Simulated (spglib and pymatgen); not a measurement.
Space group Cmcm (No. 63); a = 4.075 Å, b = 16.884 Å, c = 3.843 Å, α = 90.00°, β = 90.00°, γ = 90.00°

| atom | site | symmetry | x | y | z |
|---|---|---|---|---|---|
| Yb | 4c | m2m | 0.0000 | 0.1099 | 0.2500 |
| Si | 4c | m2m | 0.0000 | 0.4596 | 0.2500 |
| Si | 4c | m2m | 0.0000 | 0.2483 | 0.7500 |
| Ni | 4c | m2m | 0.0000 | 0.3244 | 0.2500 |

In the conventional cell, repeated periodically, the Ni atom at (0.0000, 0.3244, 0.2500) of the first cell is replaced by Sc; no atom relaxes.

**Question.** What space group results, and how do the sites split?

**Answer.** Orthorhombic, point group mm2 (order 4, from 8), Pearson symbol oP16. Sites in one of the equivalent settings:

Space group Pmm2 (No. 25); a = 3.843 Å, b = 4.075 Å, c = 16.884 Å, α = β = γ = 90.00°

```json
[
 {"atom": "Yb", "site": "1a", "symmetry": "mm2", "x": "0.0000", "y": "0.0000", "z": "0.1099"},
 {"atom": "Yb", "site": "1d", "symmetry": "mm2", "x": "0.5000", "y": "0.5000", "z": "0.3901"},
 {"atom": "Si", "site": "1a", "symmetry": "mm2", "x": "0.0000", "y": "0.0000", "z": "0.4596"},
 {"atom": "Si", "site": "1d", "symmetry": "mm2", "x": "0.5000", "y": "0.5000", "z": "0.0404"},
 {"atom": "Si", "site": "1b", "symmetry": "mm2", "x": "0.0000", "y": "0.5000", "z": "0.2517"},
 {"atom": "Si", "site": "1c", "symmetry": "mm2", "x": "0.5000", "y": "0.0000", "z": "0.2483"},
 {"atom": "Sc", "site": "1a", "symmetry": "mm2", "x": "0.0000", "y": "0.0000", "z": "0.3244"},
 {"atom": "Ni", "site": "1d", "symmetry": "mm2", "x": "0.5000", "y": "0.5000", "z": "0.1756"},
 {"atom": "Yb", "site": "1b", "symmetry": "mm2", "x": "0.0000", "y": "0.5000", "z": "0.6099"},
 {"atom": "Yb", "site": "1c", "symmetry": "mm2", "x": "0.5000", "y": "0.0000", "z": "0.8901"},
 {"atom": "Si", "site": "1b", "symmetry": "mm2", "x": "0.0000", "y": "0.5000", "z": "0.9596"},
 {"atom": "Si", "site": "1c", "symmetry": "mm2", "x": "0.5000", "y": "0.0000", "z": "0.5404"},
 {"atom": "Si", "site": "1a", "symmetry": "mm2", "x": "0.0000", "y": "0.0000", "z": "0.7517"},
 {"atom": "Si", "site": "1d", "symmetry": "mm2", "x": "0.5000", "y": "0.5000", "z": "0.7483"},
 {"atom": "Ni", "site": "1b", "symmetry": "mm2", "x": "0.0000", "y": "0.5000", "z": "0.8244"},
 {"atom": "Ni", "site": "1c", "symmetry": "mm2", "x": "0.5000", "y": "0.0000", "z": "0.6756"}
]
```

Coordinates from mp-972406 of the Materials Project (computed, not measured). By spglib and pymatgen, symprec 0.01 Å.
